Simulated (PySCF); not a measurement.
PySCF input file for C4H5ClSi, SMILES Cl[SiH2]C#CC=C, PBE-D3(BJ)/def2-SVP. Geometry: PBE-D3(BJ)/def2-SVP. The structure was generated by enumeration, and PubChem lists no compound with its InChIKey, so it may never have been made.

```python
import numpy as np
from pyscf import gto, scf, dft, df
from pyscf.hessian import thermo

mol = gto.M(
    atom='''
    C    -3.49825094   -0.94109218    1.06839119
    C    -2.64444848   -1.49948424    0.17742098
    C    -1.34461225   -1.00812303   -0.11198136
    C    -0.20880904   -0.60155944   -0.38290935
    Si    1.46422754    0.00819826   -0.77334637
    Cl    1.90163745    1.68581427    0.38243894
    H    -3.22340987   -0.04152459    1.63992890
    H    -4.49272456   -1.37849111    1.24126393
    H    -2.95460484   -2.40330033   -0.37888480
    H     2.47941956   -1.05066914   -0.46474516
    H     1.54102155    0.40192055   -2.21770454
    ''',
    basis='def2-SVP',
    charge=0,
    spin=0,
    max_memory=1600,
    verbose=3,
)
mf = dft.RKS(mol, xc='pbe').density_fit(auxbasis='def2-universal-jkfit')
mf.disp = 'd3bj'
mf.grids.level = 3
mf.conv_tol = 1e-11
mf.max_cycle = 100
mf.kernel()

# [left out here: the lines that compute and print the analytic Hessian (its translational invariance restored by hand, since the grid's response is missing), thermochemistry and intensities]
```

It prints:

```
converged SCF energy = -904.208305298323

WARN: DFTD3 does not support analytical Hessian, using finite difference


WARN: Mole.unit (angstrom) is changed to Bohr

Mode                                 0                   1                   2
Irrep
Freq [cm^-1]                      -13.5770             56.8027            123.5591
Reduced mass [au]                   2.2872              6.5992              2.7552
Force const [Dyne/A]               -0.0002              0.0125              0.0248
Char temp [K]                     -19.5342             81.7265            177.7740
Normal mode                   x     y     z       x     y     z       x     y     z
       0   C                -0.05  0.07 -0.09    0.09  0.11  0.04    0.01 -0.02  0.03
       1   C                 0.05 -0.07  0.09    0.02  0.04  0.02    0.03 -0.04  0.06
       2   C                 0.02 -0.03  0.04    0.03 -0.03 -0.04   -0.04  0.06 -0.07
       3   C                 0.00 -0.01  0.01    0.04 -0.07 -0.07   -0.07  0.11 -0.14
       4  Si                -0.02  0.04 -0.05    0.03 -0.01 -0.03    0.02 -0.02  0.03
       5  Cl                 0.02 -0.02  0.03   -0.10 -0.02  0.04    0.00 -0.00  0.00
       6   H                -0.16  0.24 -0.30    0.17  0.11 -0.00   -0.07  0.10 -0.12
       7   H                -0.02  0.03 -0.04    0.08  0.17  0.10    0.08 -0.13  0.15
       8   H                 0.16 -0.24  0.30   -0.05  0.04  0.06    0.11 -0.17  0.21
       9   H                 0.00  0.03 -0.16    0.06  0.03 -0.02   -0.12 -0.10  0.22
      10   H                -0.11  0.12 -0.03    0.06  0.03 -0.01    0.25 -0.11  0.02
Mode                                 3                   4                   5
Irrep
Freq [cm^-1]                      182.3079            300.7636            347.7997
Reduced mass [au]                   5.0192              6.7909              2.6001
Force const [Dyne/A]                0.0983              0.3619              0.1853
Char temp [K]                     262.3004            432.7318            500.4064
Normal mode                   x     y     z       x     y     z       x     y     z
       0   C                 0.08  0.06  0.01   -0.10 -0.02  0.03    0.01 -0.02  0.02
       1   C                -0.04 -0.07 -0.03   -0.04  0.04  0.05   -0.01  0.01 -0.02
       2   C                -0.03 -0.13 -0.09   -0.02 -0.01 -0.00   -0.07  0.11 -0.13
       3   C                -0.05 -0.03 -0.01    0.02 -0.17 -0.14    0.05 -0.08  0.10
       4  Si                -0.05  0.02  0.05    0.02  0.02  0.01    0.00 -0.01  0.01
       5  Cl                 0.06  0.03 -0.00    0.04  0.04  0.01   -0.00  0.00 -0.00
       6   H                 0.22  0.07 -0.07   -0.19 -0.02  0.08   -0.09  0.14 -0.17
       7   H                 0.05  0.17  0.12   -0.07 -0.09 -0.03    0.14 -0.21  0.27
       8   H                -0.15 -0.07  0.03   -0.02  0.03  0.05    0.10 -0.14  0.18
       9   H                -0.06  0.02  0.05    0.06  0.07  0.02    0.11  0.05 -0.14
      10   H                -0.05  0.02  0.05    0.05  0.07  0.02   -0.18  0.05  0.01
Mode                                 6                   7                   8
Irrep
Freq [cm^-1]                      479.1160            536.3773            584.2463
Reduced mass [au]                   7.7102              9.2503              1.3975
Force const [Dyne/A]                1.0428              1.5680              0.2811
Char temp [K]                     689.3412            771.7275            840.6003
Normal mode                   x     y     z       x     y     z       x     y     z
       0   C                 0.07 -0.00 -0.04    0.04 -0.00 -0.02   -0.00  0.00 -0.00
       1   C                 0.09  0.02 -0.03    0.00 -0.03 -0.03    0.01 -0.01  0.01
       2   C                 0.03  0.10  0.07   -0.03  0.07  0.07    0.00 -0.00  0.00
       3   C                 0.03 -0.07 -0.07   -0.02 -0.02 -0.01   -0.03  0.05 -0.06
       4  Si                -0.10  0.01  0.06   -0.03 -0.10 -0.07    0.03 -0.05  0.06
       5  Cl                 0.00 -0.03 -0.02    0.02  0.08  0.06   -0.01  0.01 -0.02
       6   H                 0.07 -0.01 -0.04    0.14 -0.00 -0.07    0.02 -0.02  0.03
       7   H                 0.08 -0.01 -0.05    0.02  0.07  0.05   -0.03  0.04 -0.05
       8   H                 0.17  0.02 -0.07    0.06 -0.03 -0.06   -0.01  0.02 -0.02
       9   H                -0.09  0.02  0.06   -0.03 -0.10 -0.06    0.15 -0.11 -0.56
      10   H                -0.09  0.02  0.06   -0.04 -0.10 -0.07   -0.36  0.44  0.16
Mode                                 9                  10                  11
Irrep
Freq [cm^-1]                      593.9833            675.1857            698.7686
Reduced mass [au]                   3.7250              1.7095              1.2220
Force const [Dyne/A]                0.7743              0.4592              0.3516
Char temp [K]                     854.6097            971.4418           1005.3725
[...]
       7   H                -0.02  0.03  0.03    0.21 -0.31  0.40    0.00 -0.01 -0.00
       8   H                -0.01 -0.01 -0.00    0.01 -0.01  0.01   -0.00  0.00  0.00
       9   H                -0.46 -0.47 -0.10    0.00  0.01  0.00    0.17 -0.02 -0.67
      10   H                -0.48 -0.43 -0.15   -0.01 -0.00 -0.00    0.47 -0.49 -0.10
Mode                                15                  16                  17
Irrep
Freq [cm^-1]                      958.3380            960.7510           1101.5172
Reduced mass [au]                   1.8770              1.1025              2.3212
Force const [Dyne/A]                1.0157              0.5996              1.6594
Char temp [K]                    1378.8351           1382.3068           1584.8380
Normal mode                   x     y     z       x     y     z       x     y     z
       0   C                 0.12  0.04 -0.02   -0.01  0.01 -0.01    0.01  0.04  0.02
       1   C                 0.03  0.00 -0.01    0.03 -0.05  0.06   -0.09 -0.11 -0.04
       2   C                -0.09 -0.01  0.04    0.00 -0.00  0.00    0.08  0.07  0.01
       3   C                -0.10 -0.04  0.02   -0.00  0.00 -0.00    0.11  0.04 -0.03
       4  Si                 0.03  0.01 -0.01    0.00  0.00 -0.00   -0.02 -0.01  0.00
       5  Cl                -0.00 -0.00 -0.00   -0.00  0.00 -0.00   -0.00  0.00  0.00
       6   H                -0.32  0.03  0.20   -0.16  0.24 -0.30   -0.24  0.03  0.15
       7   H                 0.22 -0.34 -0.39    0.14 -0.21  0.26    0.04 -0.09 -0.09
       8   H                -0.15  0.01  0.10   -0.29  0.44 -0.55   -0.49 -0.10  0.17
       9   H                -0.00 -0.01 -0.00   -0.00 -0.00 -0.00   -0.01  0.00  0.01
      10   H                -0.01 -0.01 -0.01    0.00  0.00  0.00   -0.01  0.00  0.01
Mode                                18                  19                  20
Irrep
Freq [cm^-1]                     1252.4350           1375.2664           1623.3525
Reduced mass [au]                   1.3161              1.2262              5.0315
Force const [Dyne/A]                1.2163              1.3665              7.8122
Char temp [K]                    1801.9751           1978.7022           2335.6429
Normal mode                   x     y     z       x     y     z       x     y     z
       0   C                 0.00 -0.08 -0.07   -0.01  0.03  0.03    0.12 -0.07 -0.11
       1   C                 0.04  0.08  0.04   -0.10 -0.00  0.05   -0.15  0.05  0.12
       2   C                -0.01  0.01  0.01    0.02  0.00 -0.01    0.01 -0.00 -0.01
       3   C                -0.01 -0.01  0.00    0.04  0.01 -0.01    0.03  0.01 -0.01
       4  Si                 0.00  0.00 -0.00   -0.00 -0.00  0.00   -0.00 -0.00  0.00
       5  Cl                 0.00  0.00  0.00   -0.00 -0.00 -0.00   -0.00 -0.00 -0.00
       6   H                 0.35 -0.08 -0.25    0.50  0.03 -0.24   -0.21 -0.09  0.04
       7   H                -0.01 -0.02 -0.01    0.14 -0.47 -0.45    0.07  0.17  0.09
       8   H                -0.62  0.10  0.40    0.19 -0.01 -0.11    0.16  0.06 -0.03
       9   H                 0.00  0.00 -0.00   -0.00 -0.00  0.00   -0.00 -0.00 -0.00
      10   H                 0.01  0.00  0.00   -0.00 -0.00  0.00   -0.00 -0.00  0.00
Mode                                21                  22                  23
Irrep
Freq [cm^-1]                     2181.8285           2187.9551           2193.0008
Reduced mass [au]                   1.4215              1.0539              2.8400
Force const [Dyne/A]                3.9869              2.9727              8.0472
Char temp [K]                    3139.1655           3147.9802           3155.2399
Normal mode                   x     y     z       x     y     z       x     y     z
       0   C                -0.00  0.00  0.00    0.00 -0.00 -0.00    0.00 -0.00 -0.00
       1   C                -0.02 -0.01  0.00    0.00  0.00 -0.00    0.03  0.01 -0.01
       2   C                 0.11  0.04 -0.03   -0.00 -0.00  0.00   -0.16 -0.06  0.04
       3   C                -0.10 -0.03  0.02    0.00  0.00 -0.00    0.15  0.05 -0.03
       4  Si                 0.02 -0.01 -0.02   -0.02  0.02 -0.03    0.00 -0.01 -0.01
       5  Cl                 0.00  0.00 -0.00   -0.00  0.00 -0.00   -0.00 -0.00 -0.00
       6   H                 0.00  0.00  0.00   -0.00 -0.00  0.00   -0.00 -0.00  0.00
       7   H                -0.00 -0.00 -0.00   -0.00  0.00 -0.00    0.00  0.00  0.00
       8   H                -0.01 -0.01 -0.00    0.00 -0.00  0.00    0.01  0.01  0.00
       9   H                -0.39  0.41 -0.13    0.47 -0.49  0.14   -0.26  0.27 -0.08
      10   H                -0.02 -0.16  0.56   -0.04 -0.18  0.66   -0.02 -0.11  0.37
Mode                                24                  25                  26
Irrep
Freq [cm^-1]                     3071.2745           3089.6969           3195.9967
Reduced mass [au]                   1.0846              1.0644              1.1189
Force const [Dyne/A]                6.0277              5.9867              6.7338
Char temp [K]                    4418.8802           4445.3860           4598.3277
Normal mode                   x     y     z       x     y     z       x     y     z
       0   C                 0.01  0.00 -0.00    0.04 -0.03 -0.04   -0.07 -0.07 -0.02
       1   C                -0.02 -0.07 -0.04   -0.00  0.02  0.01   -0.00 -0.00 -0.00
       2   C                 0.00 -0.00 -0.00   -0.00 -0.00  0.00    0.00  0.00 -0.00
       3   C                 0.00  0.00 -0.00    0.00  0.00 -0.00    0.00  0.00  0.00
       4  Si                 0.00 -0.00 -0.00   -0.00 -0.00  0.00    0.00 -0.00 -0.00
       5  Cl                -0.00 -0.00 -0.00    0.00  0.00  0.00   -0.00 -0.00  0.00
       6   H                 0.03  0.08  0.05    0.18  0.57  0.36    0.16  0.52  0.34
       7   H                -0.15 -0.07  0.02   -0.58 -0.26  0.09    0.62  0.27 -0.11
       8   H                 0.27  0.77  0.47   -0.05 -0.14 -0.09    0.02  0.05  0.03
       9   H                -0.00  0.00  0.00    0.00 -0.00  0.00   -0.00  0.00  0.00
      10   H                -0.00 -0.00  0.00    0.00  0.00 -0.00    0.00  0.00  0.00
temperature 298.1500 [K]
pressure 101325.00 [Pa]
Rotational constants [GHz] 5.83424 0.81957 0.72493
Symmetry number 1
Zero-point energy (ZPE) 0.06934 [Eh]   182050.160 [J/mol]
                           tot       elec      trans        rot        vib
Entropy [J/mol/K]       356.687      0.000    168.097    120.994     67.596
Cv [J/mol/K]            101.661      0.000     12.472     12.472     76.718
Cp [J/mol/K]            109.976      0.000     20.786     12.472     76.718
Internal energy [J/mol]                      3718.434   3718.434 193068.057
Internal energy [Eh]   -904.13194  -904.20831
Enthalpy [J/mol]                             6197.391   3718.434 193068.057
Enthalpy [Eh]          -904.13099
Gibbs free energy [J/mol]                  -43920.879 -32356.048 172914.433
Gibbs free energy [Eh] -904.17150
mode   freq/cm-1   IR/(km/mol)
   1      -13.58         0.052
   2       56.80         0.723
   3      123.56         3.849
   4      182.31         3.448
   5      300.76         3.346
   6      347.80         1.469
   7      479.12        29.490
   8      536.38        65.168
   9      584.25        42.524
  10      593.98        20.835
  11      675.19         4.009
  12      698.77         8.967
  13      846.04       354.944
  14      907.14        33.104
  15      912.90       121.510
  16      958.34        28.631
  17      960.75        13.967
  18     1101.52        49.853
  19     1252.43         3.418
  20     1375.27         4.635
  21     1623.35         9.402
  22     2181.83       162.971
  23     2187.96        92.725
  24     2193.00        32.809
  25     3071.27         3.273
  26     3089.70         0.859
  27     3196.00         1.448
max |gradient| / (hartree/bohr): 3.291635849331703e-05
APT charges: [-0.1037  0.0568  0.0852 -0.6955  1.614  -0.516   0.0553  0.0462  0.0336
 -0.2878 -0.2881]
```

The calculation finished and met its thresholds. The end point has an imaginary mode, so it is no minimum.
